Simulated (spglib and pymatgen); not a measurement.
## Y3(AlNi3)2 structure problem

Y₃(AlNi₃)₂: cubic, a = 8.8825 Å, b = 8.8825 Å, c = 8.8825 Å, α = 90.00°, β = 90.00°, γ = 90.00°.

Compute d for (0 -1 1) and (-1 1 3) and their interplanar angle.

d(0 -1 1) = 6.281 Å, d(-1 1 3) = 2.678 Å, angle between normals 64.8°; both lie in the zone [-4 -1 -1].

Give the spacings of the planes (120) and (201) and the angle between them.

d(120) = 3.972 Å, d(201) = 3.972 Å, angle between normals 66.4°; both lie in the zone [2 -1 -4].

Give the spacings of the planes (0 3 -2) and (1 1 -1) and the angle between them.

d(0 3 -2) = 2.464 Å, d(1 1 -1) = 5.128 Å, angle between normals 36.8°; both lie in the zone [-1 -2 -3].

Coordinates from mp-4577 of the Materials Project (computed, not measured). (spglib and pymatgen; tolerance 0.01 Å.)
